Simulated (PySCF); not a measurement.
Gas-phase reaction: (HBO2)3 + 3 H2O = 3 B(OH)3

Method: PySCF energies plus ideal-gas RRHO corrections (1 bar). † marks an energy on the PBE0/def2-TZVP geometry and frequencies; other levels use their own. All species are closed-shell singlets.

PBE0/def2-SVP† gives ΔH°(298 K) = -84 kJ.

Problem. What do HF/def2-TZVP†, PBE0/def2-TZVP, M06-2X/def2-TZVP† give?

Solution. HF/def2-TZVP†: -51 kJ; PBE0/def2-TZVP: -57 kJ; M06-2X/def2-TZVP†: -56 kJ. For scale, ΔH°(298 K) is -84 kJ at this level, -52 kJ at ωB97M-V/def2-TZVP†, and runs from -89 to -42 kJ over the 18 levels computed.
